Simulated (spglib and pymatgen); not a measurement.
This cell was written in a non-standard basis with a shifted origin.

```
CELL_PARAMETERS angstrom
      4.75693    -5.96679     3.64302
      0.80940    -3.90475    -1.99487
     10.59522    -2.07653     8.36348
ATOMIC_POSITIONS crystal
  In 0.44614 0.92252 0.31051
  In 0.44614 0.92252 0.95835
  In 0.44614 0.42252 0.13443
  In 0.44614 0.92252 0.63443
  Sc 0.44614 0.42252 0.47800
  Sc 0.44614 0.42252 0.79086
```

Task: Determine the space group and list the independent atoms.

Result: Orthorhombic, point group mmm, Pearson symbol oS12; the primitive cell holds 6 atoms. Sites, in one of the equivalent choices of origin:

Space group Cmmm (No. 65); a = 4.4682 Å, b = 13.6572 Å, c = 4.4589 Å, α = 90.00°, β = 90.00°, γ = 90.00°

| atom | site | symmetry | x | y | z |
|---|---|---|---|---|---|
| Sc | 4j | m2m | 0.5000 | 0.3436 | 0.5000 |
| In | 4i | m2m | 0.0000 | 0.3239 | 0.0000 |
| In | 2c | mmm | 0.0000 | 0.5000 | 0.5000 |
| In | 2a | mmm | 0.0000 | 0.0000 | 0.0000 |

Structure: Materials Project mp-1206268, relaxed with DFT. Analysis: spglib and pymatgen, 0.01 Å.
